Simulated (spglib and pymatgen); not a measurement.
InTeO3F structure problem

```cif
data_F4In4O12Te4
_chemical_formula_sum 'In4 Te4 O12 F4'
_space_group_name_H-M_alt 'P21/c'
_space_group_IT_number 14
_space_group_name_Hall '-P 2ybc'
_cell_length_a 8.31425
_cell_length_b 5.51822
_cell_length_c 8.05113
_cell_angle_alpha 90.000
_cell_angle_beta 92.336
_cell_angle_gamma 90.000
loop_
_atom_site_label
_atom_site_type_symbol
_atom_site_symmetry_multiplicity
_atom_site_Wyckoff_symbol
_atom_site_fract_x
_atom_site_fract_y
_atom_site_fract_z
_atom_site_occupancy
In1 In 4 e 0.14315 0.21888 0.32275 1
Te1 Te 4 e 0.29208 0.69636 0.15264 1
O1 O 4 e 0.09468 0.88630 0.17789 1
O2 O 4 e 0.72184 0.04842 0.13350 1
O3 O 4 e 0.16346 0.41369 0.07354 1
F1 F 4 e 0.37982 0.03182 0.29833 1
```

### Question
List the strongest reflections for Cu Kα radiation (λ = 1.54184 Å).

### Answer
Simulated powder pattern, Cu Kα, λ = 1.54184 Å (kinematic, ideal powder, no thermal factors, no anomalous dispersion; the 30 strongest lines at most, above 1 %, up to 2θ = 90°):

```
2θ (°)  I/Imax (%)             hkl
------  ----------  --------------
10.65           24           (100)
19.51          7.5           (011)
21.39           53           (200)
22.10           38           (002)
26.87           73           (210)
27.44          100           (012)
31.59           20           (202)
32.45           21           (020)
34.36           13           (021)
34.47           44        (-2 1 2)
36.30           20           (310)
39.20          8.4           (220)
41.09           13           (221)
44.98          7.1        (-2 2 2)
45.92           23           (222)
46.73           16           (410)
48.16           22           (014)
48.51          9.4        (-4 0 2)
49.55           13        (-2 0 4)
49.90          7.6           (114)
52.65          9.6           (322)
54.08           10           (214)
54.89          7.6           (032)
55.64           11        (-2 3 1)
57.97          7.0           (510)
59.19          9.0        (-2 3 2)
59.31          7.5  (-5 0 2)+(323)
59.57          6.9        (-4 2 2)
60.48           11        (-2 2 4)
63.74          9.6           (512)
```

Structure: Materials Project mp-510727, relaxed with DFT. Worked out with spglib and pymatgen to 0.01 Å.
